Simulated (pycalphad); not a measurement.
Computed with pycalphad from the COST 507 light-alloy database (1999), at 1 atm. These are 1990s assessments: newer ones move some temperatures and phases.

Molar enthalpy of Sn-61.87Zn (at.%) in equilibrium (SER reference):

```tsv
T (°C)	H (kJ/mol)	phases
627	27.54	LIQUID
587	26.41	LIQUID
547	25.28	LIQUID
507	24.15	LIQUID
467	23.03	LIQUID
427	21.90	LIQUID
387	20.78	LIQUID
367	20.23	LIQUID
347	18.23	LIQUID + HCP_ZN
307	14.21	LIQUID + HCP_ZN
267	11.67	LIQUID + HCP_ZN
227	9.65	HCP_ZN + LIQUID
187	4.40	HCP_ZN + BCT_A5
167	3.83	HCP_ZN + BCT_A5
147	3.28	HCP_ZN + BCT_A5
107	2.18	HCP_ZN + BCT_A5
67	1.11	HCP_ZN + BCT_A5
27	0.05	HCP_ZN + BCT_A5
```

Cooling from 367 °C to 187 °C, across the freezing range, releases 15.8 kJ/mol, or 185 J/g. The slope is 28 J/(mol K) in the liquid and 28 J/(mol K) just below the solidus, where it includes any heat of precipitation. Liquidus 356 °C, solidus 199 °C. Changes were sought between steps of 20 K, so a narrower field can be missed.

HCP_ZN is hcp (Zn); BCT_A5 is bct (Sn).
